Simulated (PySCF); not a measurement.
Gas-phase reaction: 2 GeCl₃ + 3 GeH₂ + 4 HCl ⇌ 5 GeH₂Cl₂

Method: PySCF energies plus ideal-gas RRHO corrections (1 bar). † marks an energy on the PBE0/def2-TZVP geometry and frequencies; other levels use their own. MP2 freezes the core. 6-31G* has spherical d functions here. Open shells (unrestricted): GeCl₃ (multiplicity 2); the rest are closed-shell singlets. B3LYP is the form with VWN-RPA correlation. Ge: all electrons, no relativistic terms. GeCl₃, GeH₂: computed as isolated molecules; such fragments, hydroxides, amides, oligomers or adducts are transient or little studied in the gas. MP2 isn't extrapolated to the basis-set limit.

| level | ΔH°(298 K), kJ |
|---|---|
| B3LYP/def2-TZVP† | -889 |
| BLYP/def2-TZVP† | (withheld) |
| HF/6-31G* | -946 |
| MP2/def2-TZVPP† | -1070 |
| PBE/def2-SVP | (withheld) |
| PBE0/def2-SVP† | -1003 |
| r2SCAN/def2-TZVP† | (withheld) |
| LDA/def2-TZVP† | (withheld) |
| ωB97X-V/def2-TZVP† | -1035 |

**Question.** Complete the blanks.

**Answer.** 
- BLYP/def2-TZVP†, ΔH°(298 K), kJ: -811
- PBE/def2-SVP, ΔH°(298 K), kJ: -945
- r2SCAN/def2-TZVP†, ΔH°(298 K), kJ: -1013
- LDA/def2-TZVP†, ΔH°(298 K), kJ: -1070
